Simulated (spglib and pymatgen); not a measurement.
Simulated powder pattern, Co Kα, λ = 1.79026 Å (kinematic, ideal powder, no thermal factors, no anomalous dispersion; the 14 strongest lines at most, above 1 %, up to 2θ = 90°):

| 2θ (°) | I/Imax (%) |
|---|---|
| 52.88 | 100 |
| 78.05 | 15 |

Problem. Which structure gives this pattern?
A) Fe7Co, Im-3m (No. 229), a = b = c = 5.6862 Å, α = β = γ = 90.00°
B) Mn3Fe, Pmmm (No. 47), a = 2.6930 Å, b = 3.7650 Å, c = 5.2774 Å, α = β = γ = 90.00°
C) FeB, I4₁/amd, origin choice 1 (No. 141), a = b = 2.9175 Å, c = 15.3335 Å, α = β = γ = 90.00°
D) FeF3, C2/c (No. 15), a = 9.1621 Å, b = 5.3014 Å, c = 5.4669 Å, α = γ = 90.00°, β = 124.71°

Solution. A, Fe7Co, Im-3m (No. 229), a = b = c = 5.6862 Å, α = β = γ = 90.00°

Other candidates: FeF3, DFT-relaxed, Materials Project mp-1181783; FeB, DFT-relaxed, Materials Project mp-1080525; Mn3Fe, DFT-relaxed, Materials Project mp-999545.

Coordinates from mp-1080603 of the Materials Project (computed, not measured). Worked out with spglib and pymatgen to 0.01 Å.
